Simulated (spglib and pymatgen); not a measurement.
Data:

```yaml
crystal:
  lattice:
    - [8.60370, -2.41877, 0.00000]
    - [8.60370, 2.41877, 0.00000]
    - [-3.78638, 0.00000, 9.47061]
  atoms:
    - { symbol: Ba, position: [0.03838, 0.96162, 0.75000] }
    - { symbol: Ba, position: [0.96162, 0.03838, 0.25000] }
    - { symbol: Te, position: [0.71448, 0.60512, 0.56593] }
    - { symbol: Te, position: [0.28552, 0.39488, 0.43407] }
    - { symbol: Te, position: [0.39488, 0.28552, 0.93407] }
    - { symbol: Te, position: [0.60512, 0.71448, 0.06593] }
    - { symbol: F, position: [0.95658, 0.44682, 0.74364] }
    - { symbol: F, position: [0.04342, 0.55318, 0.25636] }
    - { symbol: F, position: [0.55318, 0.04342, 0.75636] }
    - { symbol: F, position: [0.44682, 0.95658, 0.24364] }
    - { symbol: F, position: [0.40013, 0.81673, 0.65572] }
    - { symbol: F, position: [0.59987, 0.18327, 0.34428] }
    - { symbol: F, position: [0.18327, 0.59987, 0.84428] }
    - { symbol: F, position: [0.81673, 0.40013, 0.15572] }
    - { symbol: F, position: [0.63322, 0.51350, 0.87525] }
    - { symbol: F, position: [0.36678, 0.48650, 0.12475] }
    - { symbol: F, position: [0.48650, 0.36678, 0.62475] }
    - { symbol: F, position: [0.51350, 0.63322, 0.37525] }
    - { symbol: F, position: [0.26602, 0.06976, 0.96306] }
    - { symbol: F, position: [0.73398, 0.93024, 0.03694] }
    - { symbol: F, position: [0.93024, 0.73398, 0.53694] }
    - { symbol: F, position: [0.06976, 0.26602, 0.46306] }
    - { symbol: F, position: [0.30410, 0.81822, 0.05376] }
    - { symbol: F, position: [0.69590, 0.18178, 0.94624] }
    - { symbol: F, position: [0.18178, 0.69590, 0.44624] }
    - { symbol: F, position: [0.81822, 0.30410, 0.55376] }
```

Question: Reduce this cell to its standard setting and name the space group.

Answer: Monoclinic, point group 2/m, Pearson symbol mS52; the primitive cell holds 26 atoms. Sites, in one of the equivalent choices of origin:

Space group C2/c (No. 15); a = 17.2074 Å, b = 4.8375 Å, c = 10.1995 Å, α = γ = 90.00°, β = 111.79°

```
atom  site  symmetry       x       y       z
----  ----  --------  ------  ------  ------
Ba      4e         2  0.0000  0.0384  0.2500
Te      8f         1  0.1598  0.5547  0.0659
F       8f         1  0.2983  0.2549  0.2564
F       8f         1  0.1084  0.2917  0.1557
F       8f         1  0.4266  0.0599  0.1248
F       8f         1  0.1679  0.0981  0.4631
F       8f         1  0.0612  0.2429  0.5538
```

Structure: Materials Project mp-29177, relaxed with DFT. By spglib and pymatgen, symprec 0.01 Å.
